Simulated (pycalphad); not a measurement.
# Phase fractions of Mg-0.56Al-7.29Zn-0.67Cu (at.%)

CALPHAD calculation (pycalphad, COST 507 light-alloy database (1999)), 1 atm. The data set is of 1999 and partly superseded. The system is extrapolated from its subsystems; higher-order compounds may be missing. Amounts are mole fractions of atoms.

```json
[
 {"T (K)": "875", "LIQUID": "1.000", "HCP_A3": "-", "LAVES_C36": "-", "MGZN": "-", "QPHASE": "-"},
 {"T (K)": "850", "LIQUID": "0.952", "HCP_A3": "0.048", "LAVES_C36": "-", "MGZN": "-", "QPHASE": "-"},
 {"T (K)": "825", "LIQUID": "0.702", "HCP_A3": "0.298", "LAVES_C36": "-", "MGZN": "-", "QPHASE": "-"},
 {"T (K)": "800", "LIQUID": "0.553", "HCP_A3": "0.447", "LAVES_C36": "-", "MGZN": "-", "QPHASE": "-"},
 {"T (K)": "775", "LIQUID": "0.454", "HCP_A3": "0.546", "LAVES_C36": "-", "MGZN": "-", "QPHASE": "-"},
 {"T (K)": "750", "LIQUID": "0.384", "HCP_A3": "0.616", "LAVES_C36": "-", "MGZN": "-", "QPHASE": "-"},
 {"T (K)": "725", "LIQUID": "0.331", "HCP_A3": "0.669", "LAVES_C36": "-", "MGZN": "-", "QPHASE": "-"},
 {"T (K)": "700", "LIQUID": "0.291", "HCP_A3": "0.709", "LAVES_C36": "-", "MGZN": "-", "QPHASE": "-"},
 {"T (K)": "675", "LIQUID": "0.233", "HCP_A3": "0.758", "LAVES_C36": "0.009", "MGZN": "-", "QPHASE": "-"},
 {"T (K)": "650", "LIQUID": "0.127", "HCP_A3": "0.834", "LAVES_C36": "0.040", "MGZN": "-", "QPHASE": "-"},
 {"T (K)": "625", "LIQUID": "-", "HCP_A3": "0.892", "LAVES_C36": "0.013", "MGZN": "0.095", "QPHASE": "-"},
 {"T (K)": "600", "LIQUID": "-", "HCP_A3": "___", "LAVES_C36": "___", "MGZN": "___", "QPHASE": "-"},
 {"T (K)": "575", "LIQUID": "-", "HCP_A3": "0.877", "LAVES_C36": "0.002", "MGZN": "0.120", "QPHASE": "-"},
 {"T (K)": "550", "LIQUID": "-", "HCP_A3": "0.872", "LAVES_C36": "-", "MGZN": "0.128", "QPHASE": "-"},
 {"T (K)": "525", "LIQUID": "-", "HCP_A3": "0.868", "LAVES_C36": "-", "MGZN": "0.132", "QPHASE": "-"},
 {"T (K)": "500", "LIQUID": "-", "HCP_A3": "___", "LAVES_C36": "-", "MGZN": "___", "QPHASE": "-"},
 {"T (K)": "475", "LIQUID": "-", "HCP_A3": "0.860", "LAVES_C36": "-", "MGZN": "0.140", "QPHASE": "-"},
 {"T (K)": "450", "LIQUID": "-", "HCP_A3": "0.856", "LAVES_C36": "-", "MGZN": "0.144", "QPHASE": "-"},
 {"T (K)": "425", "LIQUID": "-", "HCP_A3": "0.853", "LAVES_C36": "-", "MGZN": "0.145", "QPHASE": "0.002"},
 {"T (K)": "400", "LIQUID": "-", "HCP_A3": "0.849", "LAVES_C36": "-", "MGZN": "0.146", "QPHASE": "0.005"},
 {"T (K)": "375", "LIQUID": "-", "HCP_A3": "0.846", "LAVES_C36": "-", "MGZN": "0.147", "QPHASE": "0.007"},
 {"T (K)": "350", "LIQUID": "-", "HCP_A3": "0.844", "LAVES_C36": "-", "MGZN": "0.147", "QPHASE": "0.009"}
]
```

What belongs in the gaps?


- 600, HCP_A3: 0.884
- 600, LAVES_C36: 0.007
- 600, MGZN: 0.109
- 500, HCP_A3: 0.864
- 500, MGZN: 0.136

Database names, with the compositions (at.%) that they take in these runs: LAVES_C36: Zn 46-53 Mg 33 Cu 12-18 Al 1-3; MGZN: Mg 48 Zn 46-48 Cu 3-5 Al 1; QPHASE: Al 44 Mg 38 Cu 19. HCP_A3 is hcp.
